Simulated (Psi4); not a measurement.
pentachlorodisilane (HCl5Si2), singlet, geometry from GFN2-xTB; CAM-B3LYP/STO-3G in Psi4.

The Psi4 input:
```
memory 2 GB

molecule {
0 1
Cl    1.89046147   -1.95679434    0.61530951
Si    1.41286310   -0.23583106   -0.30689028
Cl    2.41863119    1.27150779    0.56293635
Si   -0.88879953    0.14194200   -0.21109408
Cl   -1.62786709    0.25563369    1.66827887
Cl   -1.34886418    1.87407233   -1.15443683
Cl   -1.87448790   -1.34741894   -1.16619750
H     1.87926045   -0.33456197   -1.68835575
symmetry c1
no_reorient
no_com
}

set {
  basis sto-3g
}

energy('cam-b3lyp')
print_variables()
```

It wrote (shortened):

```
   => Loading Basis Set <=

    Name: STO-3G
    Role: ORBITAL
    Keyword: BASIS

         ---------------------------------------------------------
                                   SCF
               by Justin Turney, Rob Parrish, Andy Simmonett
                          and Daniel G. A. Smith
                              RKS Reference
         ---------------------------------------------------------

  ==> Geometry <==

    Molecular point group: c1
    Full point group: C1

    Geometry (in Angstrom), charge = 0, multiplicity = 1:

       Center              X                  Y                   Z               Mass
    ------------   -----------------  -----------------  -----------------  -----------------
         CL           1.890461470000    -1.956794340000     0.615309510000    34.968852682000
         SI           1.412863100000    -0.235831060000    -0.306890280000    27.976926534650
         CL           2.418631190000     1.271507790000     0.562936350000    34.968852682000
         SI          -0.888799530000     0.141942000000    -0.211094080000    27.976926534650
         CL          -1.627867090000     0.255633690000     1.668278870000    34.968852682000
         CL          -1.348864180000     1.874072330000    -1.154436830000    34.968852682000
         CL          -1.874487900000    -1.347418940000    -1.166197500000    34.968852682000
         H            1.879260450000    -0.334561970000    -1.688355750000     1.007825032230

  Running in c1 symmetry.

  Rotational constants: A =      0.02962  B =      0.01831  C =      0.01535 [cm^-1]
  Rotational constants: A =    887.96862  B =    548.97859  C =    460.14359 [MHz]
  Nuclear repulsion =  940.553769206576249

  Charge       = 0
  Multiplicity = 1
  Electrons    = 114
  Nalpha       = 57
  Nbeta        = 57

  ==> Algorithm <==

  SCF Algorithm Type is DF.
  DIIS enabled.
  MOM disabled.
  Fractional occupation disabled.
  Guess Type is SAD.
  Energy threshold   = 1.00e-06
  Density threshold  = 1.00e-06
  Integral threshold = 1.00e-12

  ==> Primary Basis <==

  Basis Set: STO-3G
    Blend: STO-3G
    Number of shells: 36
    Number of basis functions: 64
    Number of Cartesian functions: 64
    Spherical Harmonics?: true
    Max angular momentum: 1

  ==> DFT Potential <==

   => LibXC <=

    Version 7.1.2
    S. Lehtola, C. Steigemann, M. J. T. Oliveira, and M. A. L. Marques,  SoftwareX 7, 1–5 (2018) (10.1016/j.softx.2017.11.002)

   => Composite Functional: CAM-B3LYP <=

    CAM-B3LYP Hyb-GGA Exchange-Correlation Functional

    T. Yanai, D. P. Tew, and N. C. Handy,  Chem. Phys. Lett. 393, 51 (2004) (10.1016/j.cplett.2004.06.011)

    Deriv               =              1
    GGA                 =           TRUE
    Meta                =          FALSE

    Exchange Hybrid     =           TRUE
    MP2 Hybrid          =          FALSE

   => Exchange Functionals <=

    0.3500         Becke 88 [omega = 0.3300]
    0.4600   Short-range recipe for B88 functional - erf [omega = 0.3300]

   => Exact (HF) Exchange <=

    0.4600            HF,LR [omega = 0.3300]
    0.1900               HF

   => Correlation Functionals <=

    0.1900   Vosko, Wilk & Nusair (VWN5)
    0.8100   Lee, Yang & Parr

   => LibXC Density Thresholds  <==

    XC_HYB_GGA_XC_CAM_B3LYP:  1.00E-14

   => Molecular Quadrature <=

    Radial Scheme          =       TREUTLER
    Pruning Scheme         =           NONE
    Nuclear Scheme         =       TREUTLER

    Blocking Scheme        =         OCTREE
    BS radius alpha        =              1
    Pruning alpha          =              1
    Radial Points          =             75
    Spherical Points       =            302
    Total Points           =         160359
    Total Blocks           =           1286
    Max Points             =            256
    Max Functions          =             46
    Weights Tolerance      =       1.00E-15

   => Loading Basis Set <=

    Name: (STO-3G AUX)
    Role: JKFIT
    Keyword: DF_BASIS_SCF

  ==> Integral Setup <==

  SCF_SUBTYPE=INCORE selected. In-core MEM_DF algorithm will be used.
  Using in-core AOs.

  ==> MemDFJK: Density-Fitted J/K Matrices <==

    J tasked:                   Yes
    K tasked:                   Yes
    wK tasked:                  Yes
    Omega:                3.300E-01
    Algorithm:                 Core
    Schwarz Cutoff:           1E-12
    Mask sparsity (%):      19.9707
    Fitting Condition:        1E-10

   => Auxiliary Basis Set <=

  Basis Set: (STO-3G AUX)
    Blend: DEF2-UNIVERSAL-JKFIT
    Number of shells: 272
    Number of basis functions: 914
    Number of Cartesian functions: 1105
    Spherical Harmonics?: true
    Max angular momentum: 4

  Minimum eigenvalue in the overlap matrix is 2.9190528421E-01.
  Reciprocal condition number of the overlap matrix is 1.5297770113E-01.
    Using symmetric orthogonalization.

  ==> Pre-Iterations <==

  SCF Guess: Superposition of Atomic Densities via on-the-fly atomic UHF (no occupation information).

   -------------------------
    Irrep   Nso     Nmo
   -------------------------
     A         64      64
   -------------------------
    Total      64      64
   -------------------------

  ==> Iterations <==

                           Total Energy        Delta E     RMS |[F,P]|

   @DF-RKS iter SAD: -2847.29458491975402   -2.84729e+03   0.00000e+00
   @DF-RKS iter   1: -2848.70732483595293   -1.41274e+00   7.92509e-03 DIIS/ADIIS
   @DF-RKS iter   2: -2848.84531024063926   -1.37985e-01   6.15840e-03 DIIS/ADIIS
   @DF-RKS iter   3: -2848.96984701610381   -1.24537e-01   1.77900e-04 DIIS/ADIIS
   @DF-RKS iter   4: -2848.96999017211965   -1.43156e-04   4.97674e-05 DIIS
   @DF-RKS iter   5: -2848.96999933725328   -9.16513e-06   9.43878e-06 DIIS
   @DF-RKS iter   6: -2848.96999982722809   -4.89975e-07   1.24105e-06 DIIS
   @DF-RKS iter   7: -2848.96999983855630   -1.13282e-08   2.09022e-07 DIIS
  Energy and wave function converged.

  ==> Post-Iterations <==

   Electrons on quadrature grid:
      Ntotal   =  114.0000013159 ; deviation = 1.316e-06

    Orbital Energies [Eh]
    ---------------------

    Doubly Occupied:

       1A   -100.541695     2A   -100.539625     3A   -100.539572
       4A   -100.534136     5A   -100.534118     6A    -65.654280
       7A    -65.616815     8A     -9.346553     9A     -9.345143
      10A     -9.344939    11A     -9.339981    12A     -9.339761
      13A     -7.125444    14A     -7.123937    15A     -7.123698
      16A     -7.118789    17A     -7.118533    18A     -7.111415
      19A     -7.111289    20A     -7.110031    21A     -7.109941
      22A     -7.109782    23A     -7.109756    24A     -7.104878
      25A     -7.104719    26A     -7.104500    27A     -7.104392
      28A     -5.369629    29A     -5.335883    30A     -3.671244
      31A     -3.671211    32A     -3.667847    33A     -3.638893
      34A     -3.636518    35A     -3.633281    36A     -0.939408
      37A     -0.914903    38A     -0.876270    39A     -0.875294
      40A     -0.870877    41A     -0.641540    42A     -0.566679
      43A     -0.479239    44A     -0.464754    45A     -0.463337
      46A     -0.451337    47A     -0.439817    48A     -0.382600
      49A     -0.369394    50A     -0.369266    51A     -0.357929
      52A     -0.353678    53A     -0.353162    54A     -0.352831
      55A     -0.347428    56A     -0.346263    57A     -0.312990

    Virtual:

      58A      0.076620    59A      0.134815    60A      0.138731
      61A      0.181580    62A      0.234737    63A      0.245840
      64A      0.333164

    Final Occupation by Irrep:
              A
    DOCC [    57 ]
    NA   [    57 ]
    NB   [    57 ]

  @DF-RKS Final Energy: -2848.96999983855630

   => Energetics <=

    Nuclear Repulsion Energy =            940.5537692065762485
    One-Electron Energy =               -5819.2536251845604056
    Two-Electron Energy =                2169.7052367863720974
    DFT Exchange-Correlation Energy =    -139.9753806469441884
    Empirical Dispersion Energy =           0.0000000000000000
    VV10 Nonlocal Energy =                  0.0000000000000000
    Total Energy =                      -2848.9699998385563049

Computation Completed

Properties will be evaluated at   0.000000,   0.000000,   0.000000 [a0]

Properties computed using the SCF density matrix

 Multipole Moments:

 ------------------------------------------------------------------------------------
     Multipole            Electronic (a.u.)      Nuclear  (a.u.)        Total (a.u.)
 ------------------------------------------------------------------------------------

 L = 1.  Multiply by 2.5417464519 to convert [e a0] to [Debye]
 Dipole X            :          0.4208014           -0.0000005            0.4208010
 Dipole Y            :         -0.0796148            0.0000004           -0.0796144
 Dipole Z            :         -0.6981118            0.0000000           -0.6981118
 Magnitude           :                                                    0.8190067

 ------------------------------------------------------------------------------------

  Variable Map:
  ----------------------------------------------------------------------------
  "CURRENT ENERGY"              =>   -2848.969999838556
  "CURRENT REFERENCE ENERGY"    =>   -2848.969999838556
  "DD SOLVATION ENERGY"         =>       0.000000000000
  "DFT FUNCTIONAL TOTAL ENERGY" =>   -2848.969999838556
  "DFT TOTAL ENERGY"            =>   -2848.969999838556
  "DFT VV10 ENERGY"             =>       0.000000000000
  "DFT XC ENERGY"               =>    -139.975380646944
  "GRID ELECTRONS ALPHA"        =>      57.000000657953
  "GRID ELECTRONS BETA"         =>      57.000000657953
  "GRID ELECTRONS TOTAL"        =>     114.000001315907
  "NUCLEAR REPULSION ENERGY"    =>     940.553769206576
  "ONE-ELECTRON ENERGY"         =>   -5819.253625184560
  "PCM POLARIZATION ENERGY"     =>       0.000000000000
  "PE ENERGY"                   =>       0.000000000000
  "SCF ITERATION ENERGY"        =>   -2848.969999838556
  "SCF ITERATIONS"              =>       7.000000000000
  "SCF TOTAL ENERGY"            =>   -2848.969999838556
  "TWO-ELECTRON ENERGY"         =>    2169.705236786372
  "XC GRID RADIAL POINTS"       =>      75.000000000000
  "XC GRID SPHERICAL POINTS"    =>     302.000000000000
  "XC GRID TOTAL POINTS"        =>  160359.000000000000

  Array Variable Map:
  ----------------------------------------------------------------------------
  "CURRENT DIPOLE"              =>       0.420800966497 ... -0.698111816453 1 by 3
  "SCF DIPOLE"                  =>       0.420800966497 ... -0.698111816453 1 by 3
  "SCF TOTAL ENERGIES"          =>   -2847.294584919754 ... -2848.969999838556 1 by 8
```
